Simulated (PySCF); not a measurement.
Gas-phase reaction: 2 SiCl + SiCl₄ + 3 O ⇌ 3 SiOCl₂

Energies from PySCF, thermal terms from the rigid-rotor harmonic-oscillator model, ideal gas at 1 bar. † marks an energy on the PBE0/def2-TZVP geometry and frequencies; other levels use their own. MP2 and CCSD(T) freeze the core. Open shells (unrestricted): SiCl (multiplicity 2), O (multiplicity 3); the rest are closed-shell singlets. Spin-orbit splitting is ignored; it lowers the true energy and changes the entropy of SiCl, O. SiOCl₂: computed as isolated molecules; such fragments, hydroxides, amides, oligomers or adducts are transient or little studied in the gas. MP2 isn't extrapolated to the basis-set limit. CCSD(T) isn't extrapolated to the basis-set limit.

PBE0/def2-QZVP† gives ΔH°(298 K) = -1695 kJ.

### Question
What do PBE0/def2-TZVP, MP2/def2-TZVPP†, CCSD(T)/def2-TZVPP† give?

### Answer
PBE0/def2-TZVP: -1685 kJ; MP2/def2-TZVPP†: -1850 kJ; CCSD(T)/def2-TZVPP†: -1679 kJ. For scale, ΔH°(298 K) is -1695 kJ at this level, -1732 kJ at ωB97M-V/def2-TZVP†, and runs from -3203 to -821 kJ over the 20 levels computed.
